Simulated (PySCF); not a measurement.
Gas-phase reaction: SnBr4 + 2 H ⇌ SnH2 + 2 Br2

Computed with PySCF (xtb for GFN2) and rigid-rotor harmonic-oscillator thermochemistry at 1 bar. † marks an energy on the PBE0/def2-TZVP geometry and frequencies; other levels use their own. MP2 freezes the core. Open shells (unrestricted): H (multiplicity 2); the rest are closed-shell singlets. GFN2 has no spin-polarisation term. Sn: scalar-relativistic def2 core potential, no spin-orbit coupling. Br: all electrons, no relativistic terms. SnH2: computed as isolated molecules; such fragments, hydroxides, amides, oligomers or adducts are transient or little studied in the gas. MP2 isn't extrapolated to the basis-set limit; its ΔH°(298 K) is 299.6 kJ in def2-SVP and 264.3 kJ in def2-TZVPP. The harmonic model lacks anharmonicity and excited electronic states, which grow with temperature; levels with a mode under 35 cm⁻¹ are left out. Soft modes under 120 cm⁻¹ make the harmonic entropy rough for SnBr4.

```tsv
level	ΔE electronic, kJ	ΔH°(298 K), kJ	ΔS°(298 K), J/K	ΔG°(1200 K), kJ
GFN2-xTB	-123	-114	59	-160
HF/def2-TZVP†	290	303	76	237
M06-2X/def2-TZVP†	225	238	76	172
MP2/def2-SVP†	287	300	76	234
MP2/def2-TZVPP†	251	264	76	198
PBE0/def2-QZVP†	186	199	76	133
PBE0/def2-SVP†	195	208	76	142
PBE0/def2-TZVP	189	202	76	136
LDA/def2-TZVP†	159	171	76	105
```
ΔH° is lowest at GFN2-xTB and highest at HF/def2-TZVP†. No reference value is set beside these.
